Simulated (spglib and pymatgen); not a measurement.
GePt2: a form to analyse

A powder of GePt₂ is hexagonal.

Simulated powder pattern, Cu Kα1, λ = 1.54056 Å (kinematic, ideal powder, no thermal factors, no anomalous dispersion; the 18 strongest lines at most, above 1 %, up to 2θ = 90°):

| 2θ (°) | I/Imax (%) |
|---|---|
| 26.41 | 12 |
| 36.77 | 100 |
| 39.99 | 25 |
| 40.84 | 21 |
| 46.61 | 36 |
| 48.56 | 7.1 |
| 51.58 | 14 |
| 56.79 | 5.6 |
| 60.80 | 13 |
| 63.06 | 5.2 |
| 67.80 | 9.5 |
| 69.59 | 4.8 |
| 72.04 | 20 |
| 75.85 | 15 |
| 79.93 | 6.8 |
| 87.49 | 9.2 |
| 87.96 | 6.4 |
| 88.51 | 5.5 |

Question: What lattice and cell parameters give these lines?

Answer: Centring P, a = b = 6.744 Å, c = 3.541 Å, α = β = 90.00°, γ = 120.00°. Lines: 26.41° (1 1 -2 0), 36.77° (1 1 -2 1), 39.99° (2 0 -2 1), 40.84° (2 1 -3 0), 46.61° (3 0 -3 0), 48.56° (2 1 -3 1), 51.58° (0002), 56.79° (3 1 -4 0), 60.80° (2 2 -4 1), 63.06° (3 1 -4 1), 67.80° (2 1 -3 2), 69.59° (4 0 -4 1), 72.04° (3 0 -3 2), 75.85° (3 2 -5 1), 79.93° (4 1 -5 1), 87.49° (1 1 -2 3), 87.96° (5 0 -5 1), 88.51° (4 2 -6 0). The structure behind the pattern has space group P-62m (No. 189); the lines alone need not fix it.

Coordinates from mp-20061 of the Materials Project (computed, not measured). By spglib and pymatgen, symprec 0.01 Å.
